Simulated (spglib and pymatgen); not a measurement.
Simulated powder pattern, Co Kα, λ = 1.79026 Å (kinematic, ideal powder, no thermal factors, no anomalous dispersion; the 14 strongest lines at most, above 1 %, up to 2θ = 90°):

```json
[
 {"2θ (°)": "16.72", "I/Imax (%)": "6.4"},
 {"2θ (°)": "19.33", "I/Imax (%)": "20"},
 {"2θ (°)": "27.47", "I/Imax (%)": "100"},
 {"2θ (°)": "33.81", "I/Imax (%)": "98"},
 {"2θ (°)": "39.23", "I/Imax (%)": "87"},
 {"2θ (°)": "44.09", "I/Imax (%)": "13"},
 {"2θ (°)": "48.56", "I/Imax (%)": "43"},
 {"2θ (°)": "56.69", "I/Imax (%)": "55"},
 {"2θ (°)": "60.48", "I/Imax (%)": "7.2"},
 {"2θ (°)": "64.12", "I/Imax (%)": "21"},
 {"2θ (°)": "67.66", "I/Imax (%)": "35"},
 {"2θ (°)": "71.11", "I/Imax (%)": "18"},
 {"2θ (°)": "77.82", "I/Imax (%)": "24"},
 {"2θ (°)": "84.36", "I/Imax (%)": "8.7"}
]
```

**Question.** Pick the candidate that matches the pattern.
A. Cs2NaScCl6, Fm-3m (No. 225), a = b = c = 10.6649 Å, α = β = γ = 90.00°
B. Cs2KScCl6, Fm-3m (No. 225), a = b = c = 11.0845 Å, α = β = γ = 90.00°
C. Cs2NaTlCl6, Fm-3m (No. 225), a = b = c = 10.8803 Å, α = β = γ = 90.00°
D. Cs2NaLuCl6, Fm-3m (No. 225), a = b = c = 10.8188 Å, α = β = γ = 90.00°

**Answer.** A, Cs2NaScCl6, Fm-3m (No. 225), a = b = c = 10.6649 Å, α = β = γ = 90.00°

Other candidates: Cs2NaLuCl6, DFT-relaxed, Materials Project mp-1111824; Cs2KScCl6, DFT-relaxed, Materials Project mp-571124; Cs2NaTlCl6, DFT-relaxed, Materials Project mp-1112527.

The structure is the DFT-relaxed one (GGA, GGA+U or r2SCAN) of Materials Project entry mp-1111433. By spglib and pymatgen, symprec 0.01 Å.
